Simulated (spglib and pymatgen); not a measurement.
Space group P6₃/mmc (No. 194); a = 4.956 Å, b = 4.956 Å, c = 16.054 Å, α = 90.00°, β = 90.00°, γ = 120.00°

```json
[
 {"atom": "Tb", "site": "2d", "symmetry": "-6m2", "x": "0.6667", "y": "0.3333", "z": "0.2500"},
 {"atom": "Mg", "site": "4f", "symmetry": "3m.", "x": "0.6667", "y": "0.3333", "z": "0.0321"},
 {"atom": "Cu", "site": "2a", "symmetry": "-3m.", "x": "0.0000", "y": "0.0000", "z": "0.0000"},
 {"atom": "Cu", "site": "2b", "symmetry": "-6m2", "x": "0.0000", "y": "0.0000", "z": "0.2500"},
 {"atom": "Cu", "site": "2c", "symmetry": "-6m2", "x": "0.3333", "y": "0.6667", "z": "0.2500"},
 {"atom": "Cu", "site": "12k", "symmetry": ".m.", "x": "0.1678", "y": "0.3355", "z": "0.1234"}
]
```

Do the factor-group analysis of the Γ-point phonons.

Point group 6/mmm, 24 atoms in the primitive cell, 72 modes. Γ = 3A1g + A2g + 6B1g + B2g + 4E1g + 7E2g + A1u + 7A2u + B1u + 4B2u + 8E1u + 5E2u. Acoustic: A2u + E1u. IR active: 6A2u + 7E1u. Raman active: 3A1g + 4E1g + 7E2g. Silent: A2g + 6B1g + B2g + A1u + B1u + 4B2u + 5E2u. (Labels as in phonopy's character tables, standard setting.)

Coordinates from mp-542933 of the Materials Project (computed, not measured). Worked out with spglib and pymatgen to 0.01 Å.
